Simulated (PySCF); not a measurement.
Gas-phase reaction: 3 SnH2F2 = SnF4 + 2 SnH3F

Computed with PySCF and rigid-rotor harmonic-oscillator thermochemistry at 1 bar. † marks an energy on the PBE0/def2-TZVP geometry and frequencies; other levels use their own. MP2 and CCSD(T) freeze the core. All species are closed-shell singlets. Sn: scalar-relativistic def2 core potential, no spin-orbit coupling. SnH2F2, SnH3F: computed as isolated molecules; such fragments, hydroxides, amides, oligomers or adducts are transient or little studied in the gas. MP2 isn't extrapolated to the basis-set limit. CCSD(T) isn't extrapolated to the basis-set limit.

| level | ΔH°(298 K), kJ |
|---|---|
| CCSD(T)/def2-TZVPP† | (withheld) |
| M06-2X/def2-TZVP† | 59 |
| MP2/def2-SVP† | 43 |
| PBE0/def2-SVP† | (withheld) |
| PBE0/def2-TZVP | 51 |
| ωB97X-V/def2-TZVP† | (withheld) |

**Question.** What belongs in the gaps?

**Answer.** 
- CCSD(T)/def2-TZVPP†, ΔH°(298 K), kJ: 45
- PBE0/def2-SVP†, ΔH°(298 K), kJ: 56
- ωB97X-V/def2-TZVP†, ΔH°(298 K), kJ: 50
